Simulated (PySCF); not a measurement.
Gas-phase reaction: 6 Cl + 2 C3H6 (propylene) ⇌ 2 CH3CCl3 + C2H6

Energies from PySCF, thermal terms from the rigid-rotor harmonic-oscillator model, ideal gas at 1 bar. † marks an energy on the PBE0/def2-TZVP geometry and frequencies; other levels use their own. MP2 freezes the core. 6-31G* has spherical d functions here. Open shells (unrestricted): Cl (multiplicity 2); the rest are closed-shell singlets. Spin-orbit splitting is ignored; it lowers the true energy and changes the entropy of Cl. MP2 isn't extrapolated to the basis-set limit.

PBE/def2-TZVP† gives ΔH°(298 K) = -1208 kJ.

Task: What do BLYP/def2-TZVP†, MP2/def2-SVP†, HF/6-31G* give?

Result: BLYP/def2-TZVP†: -1022 kJ; MP2/def2-SVP†: -1070 kJ; HF/6-31G*: -553 kJ. For scale, ΔH°(298 K) is -1208 kJ at this level, -1178 kJ at ωB97M-V/def2-TZVP†, and runs from -1538 to -553 kJ over the 20 levels computed.
